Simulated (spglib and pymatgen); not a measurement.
The cell below is in an arbitrary setting: basis, origin, orientation and order of atoms are not standard.

```
Ba4Gd(CuO3)3
1.0
    4.06165     1.38395    13.53457
   -7.63800     3.48574    -7.99428
    0.26660    -6.06780     5.50543
Ba Cu Gd O
8 6 2 18
Direct
  0.45388   0.11824   0.77829
  0.45388   0.11824   0.27829
  0.95388   0.11824   0.77829
  0.45388   0.61824   0.27829
  0.95388   0.61824   0.27829
  0.45388   0.61824   0.77829
  0.95388   0.11824   0.27829
  0.95388   0.61824   0.77829
  0.20388   0.11824   0.77829
  0.70388   0.11824   0.77829
  0.20388   0.61824   0.27829
  0.70388   0.61824   0.27829
  0.70388   0.61824   0.77829
  0.20388   0.61824   0.77829
  0.70388   0.11824   0.27829
  0.20388   0.11824   0.27829
  0.95388   0.36824   0.77829
  0.97812   0.39248   0.27829
  0.70388   0.61824   0.52829
  0.20388   0.39248   0.55253
  0.20388   0.11824   0.00405
  0.70388   0.11824   0.00405
  0.70388   0.11824   0.55253
  0.20388   0.36824   0.02829
  0.45388   0.86824   0.77829
  0.70388   0.84400   0.00405
  0.20388   0.84400   0.00405
  0.70388   0.61824   0.02829
  0.42964   0.84400   0.27829
  0.20388   0.86824   0.52829
  0.70388   0.39248   0.55253
  0.92964   0.84400   0.27829
  0.20388   0.11824   0.55253
  0.47812   0.39248   0.27829
```

Problem. What is the symmetry of this crystal? Give space group, standard cell and sites.

Solution. Cubic, point group m-3m, Pearson symbol cP34; the primitive cell holds 34 atoms. Sites, in one of the equivalent choices of origin:

Space group Pm-3n (No. 223); a = 8.1975 Å, b = 8.1975 Å, c = 8.1975 Å, α = 90.00°, β = 90.00°, γ = 90.00°

```
atom  site  symmetry       x       y       z
----  ----  --------  ------  ------  ------
Ba      8e       .32  0.2500  0.2500  0.2500
Gd      2a      m-3.  0.0000  0.0000  0.0000
Cu      6b     mmm..  0.0000  0.0000  0.5000
O      12f     mm2..  0.0000  0.0000  0.2742
O       6c     -4m.2  0.0000  0.5000  0.2500
```

Coordinates from mp-1214933 of the Materials Project (computed, not measured). By spglib and pymatgen, symprec 0.01 Å.
